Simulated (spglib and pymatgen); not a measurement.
# TiW structure problem

Consider the following.

```cif
data_TiW
_chemical_formula_sum 'Ti1 W1'
_space_group_name_H-M_alt 'P 1'
_space_group_IT_number 1
_cell_length_a 2.76104
_cell_length_b 2.76104
_cell_length_c 4.46812
_cell_angle_alpha 90.000
_cell_angle_beta 90.000
_cell_angle_gamma 109.490
loop_
_space_group_symop_operation_xyz
  'x, y, z'
loop_
_atom_site_label
_atom_site_type_symbol
_atom_site_fract_x
_atom_site_fract_y
_atom_site_fract_z
_atom_site_occupancy
Ti1 Ti 0.00000 0.00000 0.00000 1
W1 W 0.50000 0.50000 0.50000 1
```

Question: What is the symmetry of this crystal? Give space group, standard cell and sites.

Answer: Orthorhombic, point group mmm, Pearson symbol oS4; the primitive cell holds 2 atoms. Sites, in one of the equivalent choices of origin:

Space group Cmmm (No. 65); a = 3.187 Å, b = 4.509 Å, c = 4.468 Å, α = β = γ = 90.00°

```csv
atom,site,symmetry,x,y,z
Ti,2a,mmm,0.0000,0.0000,0.0000
W,2c,mmm,0.0000,0.5000,0.5000
```

Coordinates from mp-1216621 of the Materials Project (computed, not measured). By spglib and pymatgen, symprec 0.01 Å.
